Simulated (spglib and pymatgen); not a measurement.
The cell below is in an arbitrary setting: basis, origin, orientation and order of atoms are not standard.

```cif
data_HgSm3
_chemical_formula_sum 'Hg1 Sm3'
_space_group_name_H-M_alt 'P 1'
_space_group_IT_number 1
_cell_length_a 6.06881
_cell_length_b 6.71985
_cell_length_c 4.75165
_cell_angle_alpha 135.000
_cell_angle_beta 113.047
_cell_angle_gamma 90.000
loop_
_space_group_symop_operation_xyz
  'x, y, z'
loop_
_atom_site_label
_atom_site_type_symbol
_atom_site_fract_x
_atom_site_fract_y
_atom_site_fract_z
_atom_site_occupancy
Hg1 Hg 0.25336 0.10119 0.46202 1
Sm1 Sm 0.75336 0.85119 0.46202 1
Sm2 Sm 0.25336 0.60119 0.46202 1
Sm3 Sm 0.75336 0.35119 0.46202 1
```

### Question
What is the symmetry of this crystal? Give space group, standard cell and sites.

### Answer
Tetragonal, point group 4/mmm, Pearson symbol tI8; the primitive cell holds 4 atoms. Sites, in one of the equivalent choices of origin:

Space group I4/mmm (No. 139); a = b = 4.752 Å, c = 10.108 Å, α = β = γ = 90.00°

| atom | site | symmetry | x | y | z |
|---|---|---|---|---|---|
| Sm | 4d | -4m2 | 0.0000 | 0.5000 | 0.2500 |
| Sm | 2b | 4/mmm | 0.0000 | 0.0000 | 0.5000 |
| Hg | 2a | 4/mmm | 0.0000 | 0.0000 | 0.0000 |

Coordinates from mp-978795 of the Materials Project (computed, not measured). (spglib and pymatgen; tolerance 0.01 Å.)
